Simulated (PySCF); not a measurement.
Gas-phase reaction: 2 Al + 3 H₂O + 3 O → 2 Al(OH)₃

Energies from PySCF (xtb for GFN2), thermal terms from the rigid-rotor harmonic-oscillator model, ideal gas at 1 bar. † marks an energy on the PBE0/def2-TZVP geometry and frequencies; other levels use their own. CCSD(T) freezes the core. 6-31G* has spherical d functions here. Open shells (unrestricted): Al (multiplicity 2, electronic degeneracy 6), O (multiplicity 3, electronic degeneracy 9); the rest are closed-shell singlets. GFN2 has no spin-polarisation term. Spin-orbit splitting is ignored; it lowers the true energy and changes the entropy of Al, O. B3LYP is the form with VWN-RPA correlation. Al(OH)₃: computed as isolated molecules; such fragments, hydroxides, amides, oligomers or adducts are transient or little studied in the gas. CCSD(T) isn't extrapolated to the basis-set limit; its ΔH°(298 K) is -2435.9 kJ in def2-SVP and -2572.8 kJ in def2-TZVPP. The harmonic model lacks anharmonicity and excited electronic states, which grow with temperature; levels with a mode under 35 cm⁻¹ are left out.

```tsv
level	ΔE electronic, kJ	ΔH°(298 K), kJ	ΔS°(298 K), J/K	ΔG°(1200 K), kJ
B3LYP/6-31G*	-2527	-2504	-772	-1589
B3LYP/def2-TZVP†	-2606	-2581	-773	-1665
CCSD(T)/def2-SVP†	-2460	-2436	-773	-1520
CCSD(T)/def2-TZVPP†	-2597	-2573	-773	-1657
GFN2-xTB	-4253	-4230	-764	-3329
HF/6-31G*	-1809	-1786	-779	-860
M06-2X/def2-TZVP†	-2719	-2695	-773	-1779
PBE/def2-SVP	-2686	-2663	-767	-1757
PBE/def2-TZVP†	-2679	-2655	-773	-1739
PBE0/def2-SVP†	-2586	-2562	-773	-1646
ωB97M-V/def2-TZVP†	-2679	-2655	-773	-1739
```
ΔH° is lowest at GFN2-xTB and highest at HF/6-31G*. No reference value is set beside these.
